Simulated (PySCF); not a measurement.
Gas-phase reaction: 2 SiH + 2 C₄H₆ (butadiene) = 2 H₂CSiH₂ + 3 C₂H₂ (acetylene)

Energies from PySCF, thermal terms from the rigid-rotor harmonic-oscillator model, ideal gas at 1 bar. † marks an energy on the PBE0/def2-TZVP geometry and frequencies. CCSD(T) freezes the core. Open shells (unrestricted): SiH (multiplicity 2, electronic degeneracy 4); the rest are closed-shell singlets. Spin-orbit splitting is ignored; it lowers the true energy and changes the entropy of SiH. H₂CSiH₂: computed as isolated molecules; such fragments, hydroxides, amides, oligomers or adducts are transient or little studied in the gas. CCSD(T) isn't extrapolated to the basis-set limit; its ΔH°(298 K) is 181.6 kJ in def2-SVP and 121.6 kJ in def2-TZVPP. The harmonic model lacks anharmonicity and excited electronic states, which grow with temperature; levels with a mode under 35 cm⁻¹ are left out. Internal rotation in C₄H₆ (butadiene) is treated as a harmonic vibration of one conformer, which makes the entropy rough. Warning, large T1 diagnostic: SiH (CCSD(T)/def2-TZVPP†).

ΔH° and ΔS° at 298 K: BLYP/def2-TZVP† 106 kJ, 141 J/K; CCSD(T)/def2-SVP† 182 kJ, 141 J/K; CCSD(T)/def2-TZVPP† 122 kJ, 141 J/K.

Question: With the heat capacities included, give log10 K (1 bar) at 500, 600, 1200, 1400, 1800 K from BLYP/def2-TZVP†, CCSD(T)/def2-SVP†, CCSD(T)/def2-TZVPP†.

Answer: 
| T (K) | BLYP/def2-TZVP† | CCSD(T)/def2-SVP† | CCSD(T)/def2-TZVPP† |
|---|---|---|---|
| 500 | -3.5 | -11.4 | -5.1 |
| 600 | -1.5 | -8.1 | -2.9 |
| 1200 | 3.7 | 0.4 | 3.0 |
| 1400 | 4.4 | 1.6 | 3.8 |
| 1800 | 5.4 | 3.2 | 5.0 |
